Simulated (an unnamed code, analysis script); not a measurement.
# BaCoSO: non-collinear orders, part 3 of 3

Wanted: the lowest arrangement of moments that fits this cell of BaCoSO.

unnamed code; PBE with U = 3.5 eV on Co d, PAW set soft_2.

So far. Step 4 (Start: collinear ++--): It ends antiferromagnetic; the largest site carries 2.33 μB. Step 6 (Start: 90 degrees in a plane): It ends antiferromagnetic; the largest site carries 2.33 μB.

In doubt: warnings of the run leave room for a lower electronic state, so energies may not be the lowest and differences between runs may mislead.

### 8. Start: collinear +-+-

Level of this step: unnamed-code DFT on spinors from a typed pattern of moment directions; PBE+U, PAW default (unnamed code).

input.yaml

```yaml
crystal:
  lattice:
    - [2.01771, -6.456897, 0.0]
    - [-4.03542, 0.0, 6.179544]
    - [-4.03542, 0.0, -6.179544]
  atoms:
    - { symbol: Ba, position: [0.227244, 0.431811, 0.181811] }
    - { symbol: Ba, position: [0.227244, 0.931811, 0.681811] }
    - { symbol: Ba, position: [0.772756, 0.568189, 0.818189] }
    - { symbol: Ba, position: [0.772756, 0.068189, 0.318189] }
    - { symbol: Co, position: [0.811278, 0.5778195, 0.3278195], spin: 2.38, spin_axis: [0.0, 0.0, 1.0] }
    - { symbol: Co, position: [0.811278, 0.0778195, 0.8278195], spin: 2.38, spin_axis: [0.0, 0.0, -1.0] }
    - { symbol: Co, position: [0.188722, 0.4221805, 0.6721805], spin: 2.38, spin_axis: [0.0, 0.0, 1.0] }
    - { symbol: Co, position: [0.188722, 0.9221805, 0.1721805], spin: 2.38, spin_axis: [0.0, 0.0, -1.0] }
    - { symbol: S, position: [0.619134, 0.2797835, 0.0297835] }
    - { symbol: S, position: [0.619134, 0.7797835, 0.5297835] }
    - { symbol: S, position: [0.380866, 0.7202165, 0.9702165] }
    - { symbol: S, position: [0.380866, 0.2202165, 0.4702165] }
    - { symbol: O, position: [0.0, 0.75, 0.25] }
    - { symbol: O, position: [0.0, 0.25, 0.75] }
    - { symbol: O, position: [0.0, 0.5, 0.5] }
    - { symbol: O, position: [0.0, 0.0, 0.0] }
kpoints:
  mp_grid: { grid: [3, 3, 3] }
hamiltonian:
  xc: pbe
  hubbard: { sites: [{ species: Co, l: d, u_eff: 3.5 }] }
scf:
  occupations: { method: fermi_dirac, width: 0.05 }
  max_iter: 120
  convergence: { dr2_threshold: 1.0e-08 }
basis:
  ecutwfc: 350.0
magnetization:
  noncollinear: true
```

On the command line:

```
dft run input.yaml --threads 2 --pin off --max-ram 4096MiB --backend cpu --events-out ev --progress --plain --runs-dir out
```

Numbers of over 12 decimals in the logs are rounded to 6 here.

Output:

```text
[...]
Crystal: 16 atoms, lattice volume = 322.032 Å³
Basis set: ecut = 350 eV, 4779 PW (Γ)
Bands: 100, of which v1, the nominal top of the filled ones, is band 78 counted from 1 (77 counted from 0)
Symmetry: 2 space group operations
[...]
k-points: 14 of 27
[...]
Starting moments: Σ|m| = 9.52 μB on 4 of 16 sites
[...]
k-point 1: bands = [... 74 lower, -2.5441, -2.5441, -2.4016, -2.4016, -2.2866, -2.2866, 2.8903, 2.8903, ... 106 higher]
  k-point 2: bands = [... 74 lower, -2.5441, -2.5441, -2.4016, -2.4016, -2.2866, -2.2866, 2.8903, 2.8903, ... 106 higher]
  k-point 17: bands = [... 74 lower, -2.4564, -2.4564, -2.3085, -2.3085, -2.2158, -2.2158, 2.8803, 2.8803, ... 106 higher]
Occupation matrices written to <dir>
[key lines of the parts left out:]
SCF converged after 10 iterations
Magnetization: |M| = 0.0000 μB,  M = (+0.0000, +0.0000, +0.0000) μB
Free energy (F): -50189.679770 eV
Fermi energy:    9.236905 eV
```

Wall time 6.6 min (2 threads of Arm Neoverse V2, shared host); peak memory 2.4 GiB; 13 min of CPU time.

It ends antiferromagnetic; the largest site carries 2.33 μB.

### 9. Start: random 1

input.yaml: that of step 8 with these lines changed.

```diff
@@ -10,6 +10,6 @@
     - { symbol: Ba, position: [0.772756, 0.068189, 0.318189] }
-    - { symbol: Co, position: [0.811278, 0.5778195, 0.3278195], spin: 2.38, spin_axis: [0.0, 0.0, 1.0] }
-    - { symbol: Co, position: [0.811278, 0.0778195, 0.8278195], spin: 2.38, spin_axis: [0.0, 0.0, -1.0] }
-    - { symbol: Co, position: [0.188722, 0.4221805, 0.6721805], spin: 2.38, spin_axis: [0.0, 0.0, 1.0] }
-    - { symbol: Co, position: [0.188722, 0.9221805, 0.1721805], spin: 2.38, spin_axis: [0.0, 0.0, -1.0] }
+    - { symbol: Co, position: [0.811278, 0.5778195, 0.3278195], spin: 2.38, spin_axis: [-0.288943, -0.190416, 0.938218] }
+    - { symbol: Co, position: [0.811278, 0.0778195, 0.8278195], spin: 2.38, spin_axis: [0.270151, -0.96278, 0.008555] }
+    - { symbol: Co, position: [0.188722, 0.4221805, 0.6721805], spin: 2.38, spin_axis: [0.524717, -0.18473, -0.830992] }
+    - { symbol: Co, position: [0.188722, 0.9221805, 0.1721805], spin: 2.38, spin_axis: [-0.561921, -0.601109, -0.568254] }
     - { symbol: S, position: [0.619134, 0.2797835, 0.0297835] }
```

Output:

```text
Warning: basis.ecutwfc = 350 eV is below the records' recommended 420 eV, and the density's cutoff is lower with it unless basis.ecutrho_ratio is high enough to keep the records' density cutoff: compare with a run at a higher cutoff
Ba: projections on atomic orbitals take those of the free atom [Kr 4d10] 5s2 5p6 6s2, of charge +0.00 (hamiltonian.pseudopotentials.projection_atoms); the dataset's partial waves leave at most 9.7e-6 of an orbital's norm unspanned inside its sphere
[...]
SCF iter  63: F=—  HF=-50189.677748 eV  |F-HF|=—  |Δ(HF+E_count)|=   2.13e-4  Δρ=1.06e-3  dr2=1.79e-4  dr2_m=1.05e-3  ethr=1.29e-9  |M|=1.18e-1 ∫|m|=1.11e1 μB  |m|>n=0.0e0 m-floor=0.0e0 τ_xc=4.4e-2 mc-row=0.0e0  β_m=0.45  ⟨swp⟩=4.8  Hψ=16425  notcnv=0  defer=540
SCF iter  64: F=—  HF=-50189.677977 eV  |F-HF|=—  |Δ(HF+E_count)|=   2.28e-4  Δρ=1.08e-3  dr2=1.59e-4  dr2_m=1.02e-3  ethr=1.29e-9  |M|=7.06e-2 ∫|m|=1.11e1 μB  |m|>n=0.0e0 m-floor=0.0e0 τ_xc=3.0e-2 mc-row=0.0e0  β_m=0.73  ⟨swp⟩=3.7  Hψ=11267  notcnv=0  defer=540
Error: SIGTERM received: cancelled by the caller after 64 completed SCF iterations
```

The job ended after 20 min (2 threads; peak memory 2.8 GiB).

The run was cut off at the time left to it in the session, and no result is taken from it.

### 10. Ranking

The last two columns average e·e over the pairs of the two nearest shells of magnetic atoms: 1 is parallel, −1 opposed.

The states reached:

```csv
start,final state,energy (meV/magnetic atom),net moment (μB/cell),mean moment (μB),least moment (μB),typed angles to the first (deg),final angles to the first (deg),triple product of the first three,"mean cosine, nearest magnetic neighbours",second shell
ferro,antiferromagnetic,0,0,2.327,2.327,0 0 0,0 180 180,0,-1,1
collinear ++--,antiferromagnetic,0,0,2.327,2.327,0 180 180,0 180 180,0,-1,1
90 degrees in a plane,antiferromagnetic,0,0,2.327,2.327,90 180 90,0 180 180,0,-1,1
collinear +-+-,antiferromagnetic,0,0,2.327,2.327,180 0 180,0 180 180,0,-1,1
```

### 11. Outcome

```
lowest state found                                    : antiferromagnetic
mean cosine between nearest magnetic neighbours there : -1.0
net moment of the lowest state                        : 0 μB a cell
mean moment in the lowest state                       : 2.33 μB
```

In words: The lowest state found is antiferromagnetic, reached from the start «ferro»; all converged starts end on it. 3 starts left the typed angles, so their energies belong to the state reached. No result came from «random 2», «tetrahedral» and «random 1». Without spin–orbit coupling only the angles between moments count. Under a U each start can settle in its own orbital filling, which enters the ranking. Only the listed patterns were tried. The 7 spinor runs took 1.6 h of wall time, added up. Computed site moments are spin alone, inside a sphere; measured ones hold the orbital part and are lowered by fluctuations.

Comparison with the measured values:

| quantity | measured | PBE with U = 3.5 eV on Co d, PAW set soft_2 |
| --- | --- | --- |
| moment (Co) (μB) | 2.75 | 2.33 (-15.4 %) |

Measured values from arxiv:1911.03076 (2019).

**Verdict.** The moment is off by -15.4 %. No cell relaxation is part of this session.

[Logs and program files are shortened in this print: banners, set-up blocks, solver, clock and traceback lines can be left out without a mark of their own.]

[Logs are printed without paths, hosts, clocks, repeated set-up lines and the standing remarks that a program may print on its own settings, such as how far it seeks lower states.]

[Hosts, paths, dates, database ids (printed as entryN), source tags and the programs' standing remarks are cut or masked in the printed files.]
